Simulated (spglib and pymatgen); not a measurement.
Film: Nd4Sb3, I-43d (No. 220), a = b = c = 9.5158 Å, α = β = γ = 90.00°.

Substrate: ZnO, P6₃mc (No. 186), a = b = 3.2373 Å, c = 5.2221 Å, α = β = 90.00°, γ = 120.00°; face (001).

### Question
How well do low-index faces of Nd4Sb3 match ZnO (001)? Give a small common cell within about 3 % in length and 1 % in angle.

### Answer
This is not unique; one that fits is lattice matching after Zur and McGill, cells up to 250 Å², about 3 % in length and 1 % in angle, strain as put on the film; geometry alone, chemistry at the interface ignored.

```
film face  film meshes  substrate meshes  area (Å²)  side 1 (Å)  side 2 (Å)  angle (°)  strain 1 (%)  strain 2 (%)
---------  -----------  ----------------  ---------  ----------  ----------  ---------  ------------  ------------
(001)             none                 –          –           –           –          –             –             –
(110)                3                21      190.6        9.71       20.22       76.1          +2.1          -2.5
(111)             none                 –          –           –           –          –             –             –
(211)             none                 –          –           –           –          –             –             –
```

ZnO: Structure: Materials Project mp-2133, relaxed with DFT.

Coordinates from mp-530 of the Materials Project (computed, not measured). By spglib and pymatgen, symprec 0.01 Å.
